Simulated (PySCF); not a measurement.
Gas-phase reaction: 2 Sn(OH)2 + 2 O3 = Sn2O2 + 4 HO2

Energies from PySCF, thermal terms from the rigid-rotor harmonic-oscillator model, ideal gas at 1 bar. † marks an energy on the PBE0/def2-TZVP geometry and frequencies. CCSD(T) freezes the core. Open shells (unrestricted): HO2 (multiplicity 2); the rest are closed-shell singlets. B3LYP is the form with VWN-RPA correlation. Sn: scalar-relativistic def2 core potential, no spin-orbit coupling. Sn(OH)2, Sn2O2: computed as isolated molecules; such fragments, hydroxides, amides, oligomers or adducts are transient or little studied in the gas. CCSD(T) isn't extrapolated to the basis-set limit; its ΔH°(298 K) is 192.4 kJ in def2-SVP and 240.6 kJ in def2-TZVPP. The harmonic model lacks anharmonicity and excited electronic states, which grow with temperature; levels with a mode under 35 cm⁻¹ are left out. Strong static correlation: O3. Internal rotation in Sn(OH)2 is treated as a harmonic vibration of one conformer, which makes the entropy rough. Warning, large T1 diagnostic: O3 (CCSD(T)/def2-SVP†).

ΔH° and ΔS° at 298 K: B3LYP/def2-TZVP† 182 kJ, 164 J/K; CCSD(T)/def2-SVP† 192 kJ, 164 J/K; M06-2X/def2-TZVP† 158 kJ, 164 J/K.

With the heat capacities included, give log10 K (1 bar) at 500, 600, 1000, 1600, 2000 K from B3LYP/def2-TZVP†, CCSD(T)/def2-SVP†, M06-2X/def2-TZVP†.


| T (K) | B3LYP/def2-TZVP† | CCSD(T)/def2-SVP† | M06-2X/def2-TZVP† |
|---|---|---|---|
| 500 | -10.6 | -11.7 | -8.0 |
| 600 | -7.5 | -8.4 | -5.4 |
| 1000 | -1.5 | -2.0 | -0.2 |
| 1600 | 1.7 | 1.4 | 2.5 |
| 2000 | 2.7 | 2.5 | 3.4 |
